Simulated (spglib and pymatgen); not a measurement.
# VBiPbO$_{5}$ structure problem

```cif
data_Bi2O10Pb2V2
_chemical_formula_sum 'V2 Bi2 Pb2 O10'
_space_group_name_H-M_alt 'P-1'
_space_group_IT_number 2
_space_group_name_Hall '-P 1'
_cell_length_a 5.70767
_cell_length_b 7.17263
_cell_length_c 7.21428
_cell_angle_alpha 106.857
_cell_angle_beta 112.148
_cell_angle_gamma 97.235
loop_
_atom_site_label
_atom_site_type_symbol
_atom_site_symmetry_multiplicity
_atom_site_Wyckoff_symbol
_atom_site_fract_x
_atom_site_fract_y
_atom_site_fract_z
_atom_site_occupancy
V1 V 2 i 0.34464 0.34802 0.65176 1
Bi1 Bi 2 i 0.08052 0.25514 0.03038 1
Pb1 Pb 2 i 0.68175 0.11467 0.31351 1
O1 O 2 i 0.24131 0.99852 0.01918 1
O2 O 2 i 0.13656 0.20731 0.71588 1
O3 O 2 i 0.16351 0.30837 0.38345 1
O4 O 2 i 0.54848 0.39599 0.19122 1
O5 O 2 i 0.39279 0.74736 0.31364 1
```

Q: Which lines does a powder of this crystal give with Co Kα radiation (λ = 1.79026 Å)?

A: Simulated powder pattern, Co Kα, λ = 1.79026 Å (kinematic, ideal powder, no thermal factors, no anomalous dispersion; the 30 strongest lines at most, above 1 %, up to 2θ = 90°):

```tsv
2θ (°)	I/Imax (%)	hkl
15.55	33	(010)
16.56	18	(001)
18.09	12	(0 -1 1)
24.81	36	(1 1 -1)
26.71	15	(011)
29.54	32	(1 -1 1)
30.63	100	(-1 0 2)
31.39	23	(020)
31.49	76	(101)
32.61	75	(1 -2 0)
36.66	41	(0 -2 2)
36.74	52	(1 2 -1)
36.88	42	(-2 0 1)
37.64	14	(-1 1 2)
38.27	19	(-2 1 1)
38.90	11	(1 2 -2)
40.98	31	(021)
48.22	25	(210)
49.98	11	(2 1 -3)
50.55	17	(2 -2 1)
51.20	26	(003)
52.87	19	(-2 2 2)
55.34	15	(2 2 -3)
55.59	9.4	(112)
60.77	9.6	(3 1 -2)
60.82	9.5	(0 -4 1)
61.06	11	(3 -1 0)
61.12	11	(1 2 -4)
64.56	12	(-1 2 3)
65.09	10.0	(-3 1 3)+(2 3 -3)
```

Structure: Materials Project mp-23642, relaxed with DFT. (spglib and pymatgen; tolerance 0.01 Å.)
